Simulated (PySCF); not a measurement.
Gas-phase reaction: 2 AlH3.NH3 + 2 Al ⇌ 4 AlH3 + N2

Method: PySCF energies (xtb for GFN2) plus ideal-gas RRHO corrections (1 bar). † marks an energy on the PBE0/def2-TZVP geometry and frequencies; other levels use their own. CCSD(T) freezes the core. 6-31G* has spherical d functions here. Open shells (unrestricted): Al (multiplicity 2, electronic degeneracy 6); the rest are closed-shell singlets. GFN2 has no spin-polarisation term. Spin-orbit splitting is ignored; it lowers the true energy and changes the entropy of Al. B3LYP is the form with VWN-RPA correlation. Adducts (AlH3.NH3) have no counterpoise correction, and HF, PBE, BLYP, B3LYP and PBE0 lack dispersion. AlH3.NH3, AlH3: computed as isolated molecules; such fragments, hydroxides, amides, oligomers or adducts are transient or little studied in the gas. CCSD(T) isn't extrapolated to the basis-set limit; its ΔH°(298 K) is -95.8 kJ in def2-SVP and -86.8 kJ in def2-TZVPP. The harmonic model lacks anharmonicity and excited electronic states, which grow with temperature; levels with a mode under 35 cm⁻¹ are left out.

ΔH° and ΔS° at 298 K: B3LYP/6-31G* -89 kJ, 152 J/K; B3LYP/def2-TZVP† -104 kJ, 152 J/K; CCSD(T)/def2-TZVPP† -87 kJ, 152 J/K; GFN2-xTB -569 kJ, 128 J/K.

### Question
With the heat capacities included, give log10 K (1 bar) at 500, 1000, 1200, 1400, 2500 K from B3LYP/6-31G*, B3LYP/def2-TZVP†, CCSD(T)/def2-TZVPP†, GFN2-xTB.

### Answer
| T (K) | B3LYP/6-31G* | B3LYP/def2-TZVP† | CCSD(T)/def2-TZVPP† | GFN2-xTB |
|---|---|---|---|---|
| 500 | 17.2 | 18.7 | 17.0 | 66.1 |
| 1000 | 12.5 | 13.3 | 12.4 | 36.1 |
| 1200 | 11.7 | 12.3 | 11.6 | 31.1 |
| 1400 | 11.1 | 11.6 | 11.0 | 27.4 |
| 2500 | 9.4 | 9.7 | 9.3 | 17.7 |
